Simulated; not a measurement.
Checking a run of the unnamed code on SrAg3 (P1, 4 atoms in the cell). The aim is a self-consistent single point with DFT, PBE, plane waves, default PAW files.

Cell that was meant: a = 6.1352 Å, b = 6.1352 Å, c = 6.1352 Å, α = 135.46°, β = 135.46°, γ = 64.82°.

Part of the input:

Input for the unnamed code:
```yaml
basis:
  ecutwfc: 420.0 eV
kpoints:
  mp_grid: { grid: [1, 1, 1] }
hamiltonian:
  xc: pbe
  pseudopotentials: { kind: paw }
```

Output (repeated stretches shortened):

```
WARN dft: RAYON_NUM_THREADS=1 ignored (pool sized by the plan → 1); use --threads N
Pseudopotentials: kind: paw
   [... lines left out ...]
Bands: 41, of which v1, the nominal top of the filled ones, is band 34 counted from 1 (33 counted from 0)
Symmetry: 1 space group operations
Space group: P1 (ITA 1), of the structure as read, at distance tolerance 4.8e-5 Å
k-points: 1
Initial density: superposition of atomic densities (neutral atoms: chi_scale 0, normalization atom), corrected by the library's trained network
Initial wavefunctions: pseudopotential atomic-orbital guess
Eigensolver: davidson
Functional: x = pbe(κ = 0.804, μ = 0.2195149727645171), c = pbe(β = 0.06672455060314922)
SCF iter   1: F=—  HF=-26313.795164 eV  |F-HF|=—  |Δ(HF+E_count)|=         —  Δρ=1.83e-2  dr2=3.95e-1  ethr=1.77e-3  ⟨swp⟩=7.0  Hψ=184  notcnv=0
all-band conjugate gradients solve this SCF's bands
preconditioner: auto → Kerker (q_TF=auto, 2.504 Å⁻¹)
SCF iter   2: F=—  HF=-26313.756106 eV  |F-HF|=—  |Δ(HF+E_count)|=   3.91e-2  S|Δr|=    0.00e0  Δρ=1.09e-2  dr2=2.06e-1  ethr=5.90e-4  ⟨swp⟩=2.0  Hψ=53  notcnv=0  defer=3
   [... lines left out ...]
SCF iter   8: F=—  HF=-26313.708601 eV  |F-HF|=—  |Δ(HF+E_count)|=   1.71e-5  S|Δr|=    0.00e0  Δρ=8.49e-5  dr2=1.57e-5  ethr=4.15e-7  ⟨swp⟩=2.0  Hψ=52  notcnv=0  defer=3
SCF iter   9: F=—  HF=-26313.708515 eV  |F-HF|=—  |Δ(HF+E_count)|=   8.56e-5  S|Δr|=    0.00e0  Δρ=2.50e-5  dr2=8.40e-7  ethr=2.34e-8  ⟨swp⟩=2.0  Hψ=57  notcnv=0  defer=3
SCF iter  10: F=-26313.708515 eV  HF=-26313.708515 eV  |F-HF|=2.26e-9  |Δ(HF+E_count)|=   1.57e-7  S|Δr|=    0.00e0  Δρ=6.04e-6  dr2=5.58e-8  ethr=1.49e-10  ⟨swp⟩=9.0  Hψ=199  notcnv=0
SCF 1 converged in 10 iterations: F = -26313.708515 eV  dr2 = 5.58e-8
Stability not checked (fill_not_monotonic)
Free energy (F): -26313.708515 eV
Internal energy: -26313.692106 eV  (E = F + TS)
E sigma→0 (E₀):  -26313.703046 eV
Entropy (-TS):   -0.016409 eV (-4.102 meV/atom)
Fermi energy:    10.851876 eV
--- Forces (eV/Å), atoms counted from 1 ---
  atom   1  Ag    -0.11620305     0.13036401     0.04390562
  atom   2  Ag    -0.03310178    -0.05324751    -0.04749984
  atom   3  Ag     0.05303793     0.01962123    -0.04429143
  atom   4  Sr     0.09626414    -0.09674113     0.04775752
--- Stress (GPa, compression-positive) ---
      -16.759579      -0.005217       0.175729
       -0.005217     -16.736229      -0.156432
        0.175728      -0.156432      24.738717
  P = ⅓ Tr σ = -2.9190 GPa (-29.190 kbar)
  The stress holds the Pulay correction. Without it, at fixed plane waves, as pw.x and ABINIT print it: P = -2.9539 GPa
```

### Question
Can these results be used? Check the input.

### Answer
The run is not sound. The fault is a single k-point for a small metallic cell. One k-point cannot sample the Fermi surface of a small cell. To fix it, use a converged k-point mesh. The run converged in 10 iterations without an error; against the sound input the free energy goes up by 534 meV/atom, the pressure goes from -4.94 to -2.92 GPa and the largest force goes from 0.159 to 0.180 eV/Å.

An input that runs soundly differs in these lines (not the only fix; some lines may just follow from the change or write a value another way):
```diff
-  mp_grid: { grid: [1, 1, 1] }
+  mp_grid: { grid: [6, 6, 8] }
```

With that input, the run converged in 8 iterations: free energy E − TS (on the zero of these files) -26315.8448 eV; Fermi level (on the code's own zero) 9.73 eV; pressure -4.94 GPa; largest force (vector length) 0.159 eV/Å (DFT, PBE, plane waves, default PAW files).

On the sound input: the starting cell was generated: these elements placed on a structure prototype, without a prior relaxation; it need not be a known phase or ordering of this composition. Its atoms were displaced at random. With a pressure of about -5 GPa the cell is away from its equilibrium volume at this level. The unnamed code's pressure includes its estimate of the finite-basis (Pulay) stress.
